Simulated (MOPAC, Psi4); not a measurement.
Approach curve of the dimer F6Si2 ··· H2S (SMILES F[Si](F)(F)[Si](F)(F)F and S), singlet. Monomers: optimised at B3LYP-D3(BJ) (def2-TZVP), held rigid. Orientation: a higher rigid-body minimum at GFN2-xTB. R is the distance of the centres of mass, along which the second monomer moves.

Geometry at R = 5.28 Å (first 8 atoms: monomer A):
```
11

F      1.8175    -0.3611    -1.3112
Si     1.1569    -0.1003     0.1001
F      1.7770     1.2219     0.7027
F      1.5332    -1.3032     1.0530
Si    -1.1569     0.1003    -0.1005
F     -1.5343     1.3071    -1.0480
F     -1.7764    -1.2196    -0.7085
F     -1.8170     0.3548     1.3123
S      3.9359    -3.4851    -0.9131
H      3.4441    -2.4414    -1.5997
H      3.3184    -3.1085     0.2180
```

PBE/def2-TZVP, counterpoise-corrected (Psi4); AM1, restricted, heats of formation (MOPAC); SCS-MP2/aug-cc-pVTZ = DF-SCS-MP2/aug-cc-pVTZ, frozen core, counterpoise-corrected in Psi4; wB97X-D/def2-TZVP, counterpoise-corrected (Psi4).

Interaction energies in kJ/mol:

| R / Å | PBE/def2-TZVP | AM1 | SCS-MP2/aug-cc-pVTZ |
|---|---|---|---|
| 4.88 | 3.49 | 5.46 | 2.27 |
| 5.05 | 0.05 | 0.73 | -1.18 |
| 5.28 | -1.74 | -1.21 | -2.81 |
| 5.49 | -2.07 | -1.15 | -2.94 |
| 5.64 | -1.98 | -0.90 | -2.72 |
| 5.98 | -1.47 | -0.65 | -2.01 |
| 6.29 | -1.00 | -0.67 | -1.43 |
| 6.76 | -0.49 | -0.67 | -0.84 |
| 7.50 | -0.15 | -0.52 | -0.39 |
| 8.47 | -0.05 | -0.34 | -0.16 |
| 9.75 | -0.02 | -0.20 | -0.06 |

Question: Estimate the wB97X-D/def2-TZVP values at these points.

Answer: 4.88: 1.37; 5.05: -1.91; 5.28: -3.44; 5.49: -3.54; 5.64: -3.31; 5.98: -2.57; 6.29: -1.92; 6.76: -1.13; 7.50: -0.51; 8.47: -0.21; 9.75: -0.08 (kJ/mol).
